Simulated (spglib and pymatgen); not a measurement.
# Ca5(AlBi3)2 structure problem

Consider the following.

```cif
data_Al4Bi12Ca10
_chemical_formula_sum 'Ca10 Al4 Bi12'
_space_group_name_H-M_alt 'P 1'
_space_group_IT_number 1
_cell_length_a 7.58767
_cell_length_b 23.58029
_cell_length_c 4.58792
_cell_angle_alpha 90.000
_cell_angle_beta 90.000
_cell_angle_gamma 90.000
loop_
_space_group_symop_operation_xyz
  'x, y, z'
loop_
_atom_site_label
_atom_site_type_symbol
_atom_site_fract_x
_atom_site_fract_y
_atom_site_fract_z
_atom_site_occupancy
Ca1 Ca 0.53473 0.41137 0.00000 1
Ca2 Ca 0.46527 0.58863 0.00000 1
Ca3 Ca 0.03473 0.08863 0.00000 1
Ca4 Ca 0.96527 0.91137 0.00000 1
Ca5 Ca 0.27080 0.75517 0.00000 1
Ca6 Ca 0.72920 0.24483 0.00000 1
Ca7 Ca 0.77080 0.74483 0.00000 1
Ca8 Ca 0.22920 0.25517 0.00000 1
Ca9 Ca 0.50000 0.00000 0.00000 1
Ca10 Ca 0.00000 0.50000 0.00000 1
Al1 Al 0.81766 0.62082 0.50000 1
Al2 Al 0.18234 0.37918 0.50000 1
Al3 Al 0.31766 0.87918 0.50000 1
Al4 Al 0.68234 0.12082 0.50000 1
Bi1 Bi 0.03667 0.63621 0.00000 1
Bi2 Bi 0.96333 0.36379 0.00000 1
Bi3 Bi 0.53667 0.86379 0.00000 1
Bi4 Bi 0.46333 0.13621 0.00000 1
Bi5 Bi 0.98934 0.18833 0.50000 1
Bi6 Bi 0.01066 0.81167 0.50000 1
Bi7 Bi 0.48934 0.31167 0.50000 1
Bi8 Bi 0.51066 0.68833 0.50000 1
Bi9 Bi 0.79329 0.00253 0.50000 1
Bi10 Bi 0.20671 0.99747 0.50000 1
Bi11 Bi 0.29329 0.49747 0.50000 1
Bi12 Bi 0.70671 0.50253 0.50000 1
```

### Question
Determine the space group and list the independent atoms.

### Answer
Orthorhombic, point group mmm, Pearson symbol oP26; the primitive cell holds 26 atoms. Sites, in one of the equivalent choices of origin:

Space group Pbam (No. 55); a = 7.588 Å, b = 23.580 Å, c = 4.588 Å, α = β = γ = 90.00°

```json
[
 {"atom": "Ca", "site": "4g", "symmetry": "..m", "x": "0.0347", "y": "0.0886", "z": "0.0000"},
 {"atom": "Ca", "site": "4g", "symmetry": "..m", "x": "0.2292", "y": "0.2552", "z": "0.0000"},
 {"atom": "Ca", "site": "2c", "symmetry": "..2/m", "x": "0.0000", "y": "0.5000", "z": "0.0000"},
 {"atom": "Al", "site": "4h", "symmetry": "..m", "x": "0.1823", "y": "0.3792", "z": "0.5000"},
 {"atom": "Bi", "site": "4g", "symmetry": "..m", "x": "0.4633", "y": "0.1362", "z": "0.0000"},
 {"atom": "Bi", "site": "4h", "symmetry": "..m", "x": "0.4893", "y": "0.3117", "z": "0.5000"},
 {"atom": "Bi", "site": "4h", "symmetry": "..m", "x": "0.2933", "y": "0.4975", "z": "0.5000"}
]
```

The structure is the DFT-relaxed one (GGA, GGA+U or r2SCAN) of Materials Project entry mp-28088. Analysis: spglib and pymatgen, 0.01 Å.
